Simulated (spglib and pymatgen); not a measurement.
A powder of In₃Ru is tetragonal.

Simulated powder pattern, Cu Kα1, λ = 1.54056 Å (kinematic, ideal powder, no thermal factors, no anomalous dispersion; the 18 strongest lines at most, above 1 %, up to 2θ = 90°):

```json
[
 {"2θ (°)": "17.36", "I/Imax (%)": "24"},
 {"2θ (°)": "21.43", "I/Imax (%)": "11"},
 {"2θ (°)": "28.11", "I/Imax (%)": "16"},
 {"2θ (°)": "30.11", "I/Imax (%)": "33"},
 {"2θ (°)": "35.13", "I/Imax (%)": "25"},
 {"2θ (°)": "35.78", "I/Imax (%)": "11"},
 {"2θ (°)": "37.41", "I/Imax (%)": "100"},
 {"2θ (°)": "40.03", "I/Imax (%)": "8.5"},
 {"2θ (°)": "40.18", "I/Imax (%)": "56"},
 {"2θ (°)": "49.53", "I/Imax (%)": "16"},
 {"2θ (°)": "57.67", "I/Imax (%)": "8.8"},
 {"2θ (°)": "58.12", "I/Imax (%)": "8.7"},
 {"2θ (°)": "59.26", "I/Imax (%)": "14"},
 {"2θ (°)": "60.82", "I/Imax (%)": "10"},
 {"2θ (°)": "65.60", "I/Imax (%)": "24"},
 {"2θ (°)": "76.82", "I/Imax (%)": "16"},
 {"2θ (°)": "81.33", "I/Imax (%)": "6.6"},
 {"2θ (°)": "84.70", "I/Imax (%)": "8.0"}
]
```

Task: Index the lines and give the lattice centring and cell parameters.

Result: Centring P, a = b = 7.0922 Å, c = 7.3555 Å, α = β = γ = 90.00°. Lines: 17.36° (101), 21.43° (111), 28.11° (210), 30.11° (112), 35.13° (202), 35.78° (220), 37.41° (212), 40.03° (301), 40.18° (310), 49.53° (004), 57.67° (402), 58.12° (420), 59.26° (412), 60.82° (332), 65.60° (314), 76.82° (522), 81.33° (600), 84.70° (216). The structure behind the pattern has space group P-4n2 (No. 118); the lines alone need not fix it.

Coordinates from mp-672326 of the Materials Project (computed, not measured). Worked out with spglib and pymatgen to 0.01 Å.
